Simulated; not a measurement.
A self-consistent single point of CuI (P1, 2 atoms in the cell) with the unnamed code.

Method: PBE (plane waves, PAW; the unnamed code).

```yaml
crystal:
  lattice:
    - [0.00000, 3.02500, 3.02500]
    - [3.02500, 0.00000, 3.02500]
    - [3.02500, 3.02500, 0.00000]
  atoms:
    - { symbol: Cu, position: [0.00347, 0.00127, 0.00056] }
    - { symbol: I, position: [0.24652, 0.24874, 0.24944] }
```

Reference input (self-consistent single point, DFT, PBE, plane waves, default PAW files): kpoints.mp_grid.grid = 6 6 6; hamiltonian.xc = pbe; hamiltonian.pseudopotentials = {kind: paw} (the program's default PAW files); scf.occupations.method = fermi_dirac; scf.occupations.width = 0.0007 Ry. This run's input differs from it in these lines:

Input for the unnamed code:
```diff
@@ -9,3 +9,3 @@
 kpoints:
-  mp_grid: { grid: [6, 6, 6] }
+  mp_grid: { grid: [5, 5, 5] }
 hamiltonian:
```

Output, abridged:

```
SCF iter   1: F=—  HF=-14138.354274 eV  |F-HF|=—  |Δ(HF+E_count)|=         —  Δρ=1.36e-3  dr2=6.87e-4  ethr=1.77e-3  ⟨swp⟩=6.2  Hψ=6916  notcnv=0
all-band conjugate gradients solve this SCF's bands
preconditioner: auto → none
SCF iter   2: F=—  HF=-14138.354538 eV  |F-HF|=—  |Δ(HF+E_count)|=   2.64e-4  Δρ=2.24e-3  dr2=1.71e-3  ethr=1.91e-6  ⟨swp⟩=3.0  Hψ=3961  notcnv=0
SCF iter   3: F=—  HF=-14138.354145 eV  |F-HF|=—  |Δ(HF+E_count)|=   3.93e-4  Δρ=1.90e-4  dr2=1.40e-5  ethr=1.91e-6  ⟨swp⟩=2.0  Hψ=2700  notcnv=0
SCF iter   4: F=—  HF=-14138.354180 eV  |F-HF|=—  |Δ(HF+E_count)|=   3.50e-5  Δρ=6.95e-5  dr2=1.50e-6  ethr=3.89e-8  ⟨swp⟩=2.0  Hψ=2160  notcnv=0
SCF iter   5: F=—  HF=-14138.354187 eV  |F-HF|=—  |Δ(HF+E_count)|=   7.18e-6  Δρ=2.35e-5  dr2=3.04e-7  ethr=4.18e-9  ⟨swp⟩=2.0  Hψ=2015  notcnv=0
SCF iter   6: F=-14138.354187 eV  HF=-14138.354187 eV  |F-HF|=8.92e-9  |Δ(HF+E_count)|=   6.85e-7  Δρ=3.53e-6  dr2=5.18e-9  ethr=2.78e-10  ⟨swp⟩=7.0  Hψ=6561  notcnv=0
SCF 1 converged in 6 iterations: F = -14138.354187 eV  dr2 = 5.18e-9
Free energy (F): -14138.354187 eV
Internal energy: -14138.354187 eV  (E = F + TS)
E sigma→0 (E₀):  -14138.354187 eV
Fermi energy:    8.831136 eV
--- Forces (eV/Å), atoms counted from 1 ---
  atom   1  Cu    -0.03689529    -0.06626231    -0.07647634
  atom   2  I      0.03689460     0.06625298     0.07646075
--- Stress (GPa, compression-positive) ---
        0.685691       0.298777       0.258382
        0.298777       0.679860       0.141545
        0.258382       0.141545       0.677089
  P = ⅓ Tr σ = 0.6809 GPa (6.809 kbar)
  The stress holds the Pulay correction. Without it, at fixed plane waves, as pw.x and ABINIT print it: P = 0.6362 GPa
```

The run converged in 6 iterations. Against the reference run the free energy rises by 3.2 meV/atom, the pressure hardly changes (0.63 to 0.68 GPa), the largest force stays at 0.108 eV/Å and the gap on the mesh stays at 1.126 eV.

The starting cell has typed, rounded lattice constants, without a prior relaxation at this level. Its atoms were displaced at random from the sites of space group no. 216. Spin-orbit coupling is off. The unnamed code's pressure includes its estimate of the finite-basis (Pulay) stress.
